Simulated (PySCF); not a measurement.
SiH₂I₂, SMILES I[SiH2]I.

The structure is a stationary point at B3LYP-D3(BJ)/def2-SVP. The isomer is the one that the SMILES or the coordinates give; other isomers of the formula were not compared. The def2 effective core potentials stand for the cores of I; spin–orbit coupling is left out.

Method: PySCF with PBE/def2-TZVPD.

The molecule is in vacuum.

```json
{
  "total_energy": "-886.01861 hartree",
  "point_group": "C2v",
  "highest_occupied_level": "-6.66 eV",
  "lowest_empty_level": "-2.44 eV",
  "orbital_gap": "4.22 eV",
  "dipole_moment": "0.74 D",
  "quadrupole, principal values (traceless, Buckingham form, about the centre of nuclear charge)": "-1.95, -0.28, 2.23 D·Å",
  "mean_static_polarisability": "104.4 bohr³ (15.46 Å³)",
  "polarisability_principal_values": "81.6, 93.6, 137.8 bohr³"
}
```
